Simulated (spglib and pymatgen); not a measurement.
Space group Pnma (No. 62); a = 8.2924 Å, b = 5.0477 Å, c = 10.5348 Å, α = β = γ = 90.00°

| atom | site | symmetry | x | y | z |
|---|---|---|---|---|---|
| Ce | 4c | .m. | 0.2549 | 0.2500 | 0.4407 |
| In | 4c | .m. | 0.1398 | 0.2500 | 0.1375 |
| Cu | 8d | 1 | 0.0678 | 0.0004 | 0.6870 |
| Cu | 4c | .m. | 0.0827 | 0.7500 | 0.4850 |
| Cu | 4c | .m. | 0.0605 | 0.2500 | 0.8914 |
| Cu | 4c | .m. | 0.1813 | 0.7500 | 0.2568 |

The cell is strained by +3 % along [111]; perpendicular directions and fractional coordinates are kept.

Problem. What space group results, and how do the sites split?

Solution. Triclinic, point group -1 (order 2, from 8), Pearson symbol aP28. Geometry alone; nothing is said of energy. Sites in one of the equivalent settings:

Space group P-1 (No. 2); a = 5.067 Å, b = 8.377 Å, c = 10.707 Å, α = 88.55°, β = 89.11°, γ = 89.30°

| atom | site | symmetry | x | y | z |
|---|---|---|---|---|---|
| Ce | 2i | 1 | 0.2500 | 0.7549 | 0.0593 |
| Ce | 2i | 1 | 0.2500 | 0.2549 | 0.4407 |
| In | 2i | 1 | 0.2500 | 0.6398 | 0.3625 |
| In | 2i | 1 | 0.2500 | 0.1398 | 0.1375 |
| Cu | 2i | 1 | 0.5004 | 0.4322 | 0.1870 |
| Cu | 2i | 1 | 0.4996 | 0.0678 | 0.6870 |
| Cu | 2i | 1 | 0.0004 | 0.0678 | 0.6870 |
| Cu | 2i | 1 | 0.0004 | 0.5678 | 0.8130 |
| Cu | 2i | 1 | 0.7500 | 0.0827 | 0.4850 |
| Cu | 2i | 1 | 0.7500 | 0.5827 | 0.0150 |
| Cu | 2i | 1 | 0.2500 | 0.5605 | 0.6086 |
| Cu | 2i | 1 | 0.2500 | 0.0605 | 0.8914 |
| Cu | 2i | 1 | 0.7500 | 0.1813 | 0.2568 |
| Cu | 2i | 1 | 0.2500 | 0.3187 | 0.7568 |

Structure: Materials Project mp-1214036, relaxed with DFT. Analysis: spglib and pymatgen, 0.01 Å.
